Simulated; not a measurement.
This cell was written in a non-standard basis with a shifted origin.

```yaml
crystal:
  lattice:
    - [-0.16076, 4.12294, 5.04285]
    - [-8.09391, 0.99660, 0.04739]
    - [5.42519, -4.15002, -1.20360]
  atoms:
    - { symbol: Ge, position: [0.85529, 0.05722, 0.03059] }
    - { symbol: Ge, position: [0.85529, 0.58511, 0.05847] }
    - { symbol: Se, position: [0.35529, 0.82116, 0.79453] }
    - { symbol: Se, position: [0.35529, 0.82116, 0.29453] }
```

**Question.** Determine the space group and list the independent atoms.

**Answer.** Tetragonal, point group 4/mmm, Pearson symbol tP4; the primitive cell holds 4 atoms. Sites, in one of the equivalent choices of origin:

Space group P4/nmm, origin choice 1 (No. 129); a = b = 4.9043 Å, c = 4.2899 Å, α = β = γ = 90.00°

```json
[
 {"atom": "Ge", "site": "2c", "symmetry": "4mm", "x": "0.5000", "y": "0.0000", "z": "0.2639"},
 {"atom": "Se", "site": "2a", "symmetry": "-4m2", "x": "0.0000", "y": "0.0000", "z": "0.0000"}
]
```

Cell and atoms are relaxed ones (PBE, not spin-polarised, no dispersion term). The cell is a decorated prototype, which may or may not be a known phase. By spglib and pymatgen, symprec 0.01 Å.
